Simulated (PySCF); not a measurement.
C2H5BF2O. Atoms are numbered in the order given.

```xyz
11

C     -0.0776     2.5989     0.0000
O      0.4166     1.2873     0.0000
C     -0.6003     0.3232     0.0000
B     -0.0129    -1.1297     0.0000
F     -0.8390    -2.1667     0.0000
F      1.2797    -1.3816     0.0000
H      0.7832     3.2825     0.0000
H     -0.6976     2.8067     0.8968
H     -0.6976     2.8067    -0.8968
H     -1.2777     0.4281     0.8809
H     -1.2777     0.4281    -0.8809
```

Coordinates come from a r2SCAN-D4/def2-SVP optimisation. One conformer was computed; it need not be the lowest.

Calculation: PBE0/def2-TZVP in PySCF.

ESP charges are fitted to the potential on shells at 1.4 to 2.0 van der Waals radii. Atomic charges (e):

```csv
atom,Mulliken,Löwdin,meta-Löwdin,ESP fit
C1,-0.22,[?],-0.12,-0.22
O2,-0.26,0.17,-0.37,-0.23
C3,-0.18,-0.29,-0.15,-0.22
B4,0.52,[?],0.67,0.77
F5,-0.24,[?],-0.30,-0.33
F6,-0.22,[?],-0.28,-0.30
H7,0.14,0.12,0.13,0.13
H8,0.11,0.10,0.09,0.11
H9,0.11,0.10,0.09,0.11
H10,0.12,0.16,0.11,0.09
H11,0.12,0.16,0.11,0.09
```

Q: Some entries are withheld; supply them. (Estimate from the structure and the level; the computed values follow.)

A: 
- C1, Löwdin: -0.37
- B4, Löwdin: -0.84
- F5, Löwdin: 0.34
- F6, Löwdin: 0.36

Q: Give the Mayer and Wiberg (Löwdin basis) orders of the bonds. (Estimate from the structure and the level; the computed values follow.)

A: 
| bond | Mayer | Wiberg |
|---|---|---|
| C1–O2 | 1.00 | 1.53 |
| O2–C3 | 0.97 | 1.47 |
| C3–B4 | 1.03 | 1.23 |
| B4–F5 | 1.20 | 2.08 |
| B4–F6 | 1.25 | 2.12 |
| C1–H7 | 0.97 | 0.93 |
| C1–H8 | 0.97 | 0.93 |
| C1–H9 | 0.97 | 0.93 |
| C3–H10 | 0.92 | 0.81 |
| C3–H11 | 0.92 | 0.81 |
